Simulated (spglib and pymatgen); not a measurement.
Space group C2/m (No. 12); a = 15.4934 Å, b = 4.1021 Å, c = 11.4753 Å, α = γ = 90.00°, β = 126.56°

| atom | site | symmetry | x | y | z |
|---|---|---|---|---|---|
| Eu | 4i | m | 0.2700 | 0.0000 | 0.6669 |
| Eu | 4i | m | 0.3919 | 0.0000 | 0.0484 |
| Zn | 4i | m | 0.0413 | 0.0000 | 0.3163 |
| Zn | 4i | m | 0.4096 | 0.0000 | 0.3482 |
| P | 4i | m | 0.0722 | 0.0000 | 0.1189 |
| P | 4i | m | 0.1524 | 0.0000 | 0.7979 |
| P | 4i | m | 0.3870 | 0.0000 | 0.5398 |

Q: Expand the sites to the full conventional cell.

A: 28 atoms, in fractional coordinates:

```json
[
 {"atom": "Eu", "x": "0.2300", "y": "0.5000", "z": "0.3331"},
 {"atom": "Eu", "x": "0.2700", "y": "0.0000", "z": "0.6669"},
 {"atom": "Eu", "x": "0.7300", "y": "0.0000", "z": "0.3331"},
 {"atom": "Eu", "x": "0.7700", "y": "0.5000", "z": "0.6669"},
 {"atom": "Eu", "x": "0.1081", "y": "0.5000", "z": "0.9516"},
 {"atom": "Eu", "x": "0.3919", "y": "0.0000", "z": "0.0484"},
 {"atom": "Eu", "x": "0.6081", "y": "0.0000", "z": "0.9516"},
 {"atom": "Eu", "x": "0.8919", "y": "0.5000", "z": "0.0484"},
 {"atom": "Zn", "x": "0.0413", "y": "0.0000", "z": "0.3163"},
 {"atom": "Zn", "x": "0.4587", "y": "0.5000", "z": "0.6837"},
 {"atom": "Zn", "x": "0.5413", "y": "0.5000", "z": "0.3163"},
 {"atom": "Zn", "x": "0.9587", "y": "0.0000", "z": "0.6837"},
 {"atom": "Zn", "x": "0.0904", "y": "0.5000", "z": "0.6518"},
 {"atom": "Zn", "x": "0.4096", "y": "0.0000", "z": "0.3482"},
 {"atom": "Zn", "x": "0.5904", "y": "0.0000", "z": "0.6518"},
 {"atom": "Zn", "x": "0.9096", "y": "0.5000", "z": "0.3482"},
 {"atom": "P", "x": "0.0722", "y": "0.0000", "z": "0.1189"},
 {"atom": "P", "x": "0.4278", "y": "0.5000", "z": "0.8811"},
 {"atom": "P", "x": "0.5722", "y": "0.5000", "z": "0.1189"},
 {"atom": "P", "x": "0.9278", "y": "0.0000", "z": "0.8811"},
 {"atom": "P", "x": "0.1524", "y": "0.0000", "z": "0.7979"},
 {"atom": "P", "x": "0.3476", "y": "0.5000", "z": "0.2021"},
 {"atom": "P", "x": "0.6524", "y": "0.5000", "z": "0.7979"},
 {"atom": "P", "x": "0.8476", "y": "0.0000", "z": "0.2021"},
 {"atom": "P", "x": "0.1130", "y": "0.5000", "z": "0.4602"},
 {"atom": "P", "x": "0.3870", "y": "0.0000", "z": "0.5398"},
 {"atom": "P", "x": "0.6130", "y": "0.0000", "z": "0.4602"},
 {"atom": "P", "x": "0.8870", "y": "0.5000", "z": "0.5398"}
]
```

Structure: Materials Project mp-1104145, relaxed with DFT. Analysis: spglib and pymatgen, 0.01 Å.
